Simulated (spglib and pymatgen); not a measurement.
Simulated powder pattern, Cu Kα1, λ = 1.54056 Å (kinematic, ideal powder, no thermal factors, no anomalous dispersion; the 14 strongest lines at most, above 1 %, up to 2θ = 90°):

```tsv
2θ (°)	I/Imax (%)
18.18	2.5
31.76	100
36.83	56
41.37	1.2
53.08	38
63.19	42
66.35	13
78.37	6.0
87.03	18
89.89	18
```

To which candidate does the pattern belong?
A. GdInNi4, F-43m (No. 216), a = b = c = 7.0100 Å, α = β = γ = 90.00°
B. GdInPt4, F-43m (No. 216), a = b = c = 7.6126 Å, α = β = γ = 90.00°
C. GdZnIn, P6₃/mmc (No. 194), a = b = 4.6930 Å, c = 7.2086 Å, α = β = 90.00°, γ = 120.00°
D. Gd3InN, Pm-3m (No. 221), a = b = c = 4.8763 Å, α = β = γ = 90.00°

D, Gd3InN, Pm-3m (No. 221), a = b = c = 4.8763 Å, α = β = γ = 90.00°

Other candidates: GdInPt4, DFT-relaxed, Materials Project mp-1072097; GdInNi4, DFT-relaxed, Materials Project mp-1206797; GdZnIn, DFT-relaxed, Materials Project mp-1018711.

Coordinates from mp-637378 of the Materials Project (computed, not measured). Analysis: spglib and pymatgen, 0.01 Å.
